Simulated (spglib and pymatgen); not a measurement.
```cif
data_Bi2La2O2S4
_chemical_formula_sum 'La2 Bi2 S4 O2'
_space_group_name_H-M_alt 'P4/nmm :1'
_space_group_IT_number 129
_space_group_name_Hall 'P 4ab 2ab -1ab'
_cell_length_a 4.05550
_cell_length_b 4.05550
_cell_length_c 14.17327
_cell_angle_alpha 90.000
_cell_angle_beta 90.000
_cell_angle_gamma 90.000
loop_
_space_group_symop_operation_xyz
  'x, y, z'
  '-y+1/2, x+1/2, z'
  '-x, -y, z'
  'y+1/2, -x+1/2, z'
  'x+1/2, -y+1/2, -z'
  '-y, -x, -z'
  '-x+1/2, y+1/2, -z'
  'y, x, -z'
  '-x+1/2, -y+1/2, -z'
  'y, -x, -z'
  'x+1/2, y+1/2, -z'
  '-y, x, -z'
  '-x, y, z'
  'y+1/2, x+1/2, z'
  'x, -y, z'
  '-y+1/2, -x+1/2, z'
loop_
_atom_site_label
_atom_site_type_symbol
_atom_site_symmetry_multiplicity
_atom_site_Wyckoff_symbol
_atom_site_fract_x
_atom_site_fract_y
_atom_site_fract_z
_atom_site_occupancy
La1 La 2 c 0.00000 0.50000 0.41226 1
Bi1 Bi 2 c 0.50000 0.00000 0.13222 1
S1 S 2 c 0.00000 0.50000 0.10998 1
S2 S 2 c 0.50000 0.00000 0.30980 1
O1 O 2 b 0.50000 0.50000 0.50000 1
```

Problem. How many optical modes are there at Γ, of which symmetry, and which show in IR and Raman spectra?

Solution. Point group 4/mmm, 10 atoms in the primitive cell, 30 modes. Γ = 4A1g + B1g + 5Eg + 5A2u + 5Eu. Acoustic: A2u + Eu. IR active: 4A2u + 4Eu. Raman active: 4A1g + B1g + 5Eg. Silent: none. (Labels as in phonopy's character tables, standard setting.)

Problem. Which tensor components does the point group allow?

Solution. 
```
Property                                                                               Result
------------------------  -------------------------------------------------------------------
Point group                                                                             4/mmm
Centre of inversion                                                                       yes
Chiral (Sohncke) group                                                                     no
Spontaneous polarisation                                                            forbidden
Dielectric tensor                                       2 independent; non-zero ε11, ε22, ε33
Piezoelectric tensor                                                                 all zero
Elastic tensor            6 independent; non-zero C11, C12, C13, C22, C23, C33, C44, C55, C66
```

(Cartesian frame: a along x, b in the xy plane; Voigt indices.)

Coordinates from mp-1078397 of the Materials Project (computed, not measured). By spglib and pymatgen, symprec 0.01 Å.
